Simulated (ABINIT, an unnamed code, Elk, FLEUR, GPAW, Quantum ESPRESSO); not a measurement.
**Fe₃PdN (Pm-3m, 5 atoms in the cell) computed with different codes at matched settings**

Self-consistent single point.

```
CELL_PARAMETERS angstrom
      3.85023     0.00000     0.00000
      0.00000     3.85023     0.00000
      0.00000     0.00000     3.85023
ATOMIC_POSITIONS crystal
  Fe 0.50000 0.00000 0.50000
  Fe 0.00000 0.50000 0.50000
  Fe 0.50000 0.50000 0.00000
  Pd 0.00000 0.00000 0.00000
  N  0.50000 0.50000 0.50000
```
Moments meant for the start (each program seeds them in its own way; μB, in the order of the atoms Fe Fe Fe Pd N): 4.0 4.0 4.0 0.0 0.0.

All programs got the same cell, k-point mesh and kind of occupations, and the same starting moments (in the unnamed code's words: kpoints.mp_grid.grid = 6 6 6; magnetization.spin_polarized = true; scf.occupations.method = fermi_dirac; scf.occupations.width = 0.05 eV); potentials, basis and cutoffs are each program's usual ones.

```tsv
code	model	size of the net moment (μB/atom)	cutoff
Elk	PBEsol, all-electron FP-LAPW, Elk's shipped species files, APW+lo basis with extra local orbitals	1.62	rgkmax 8
unnamed code	PBEsol, default PAW files made with PBE	1.62	420 eV
GPAW	PBEsol, GPAW PAW datasets PBEsol (made by gpaw-setup)	1.62	950 eV
Quantum ESPRESSO	PBEsol, PseudoDojo standard norm-conserving (PBESOL) pseudopotentials	1.64	90 Ry
FLEUR	PBEsol, all-electron FLAPW (FLEUR), scalar-relativistic valence	1.62	Kmax 4.7 1/bohr
ABINIT	PBEsol, PAW (JTH v2.0 PBE PAW, files made for PBE)	1.63	30 Ha
```

The spread over the programs that give each value: size of the net moment within 0.02 μB/atom.

The starting cell comes from a database of computed structures (which also holds hypothetical and non-ambient phases and stackings), without a prior relaxation at this level. On the unnamed code's run: The magnetic order is the one reached from the typed start; others were not searched systematically. In the base run, with a pressure of about -9 GPa the cell is away from its equilibrium volume at this level.

Question: Why do the programs differ, and what cannot be compared?

Answer: Differences of this kind can come from the potentials, where these differ, and from what each basis and cutoff leave unconverged. The valence holds different numbers of electrons (unnamed code 71, GPAW 45, Quantum ESPRESSO 71, FLEUR 69, ABINIT 71). The zero of total energies and Fermi levels follows the potentials and each program's conventions, so they are not compared here. Elk and FLEUR treat all electrons, but the usual bases taken here (sphere radii, linearisation, local orbitals, empty states) were not tested for convergence, so the values are no reference for the others. Site moments depend on each program's spheres or projections; the total moment of the cell does not.

Keys are those of the unnamed code.
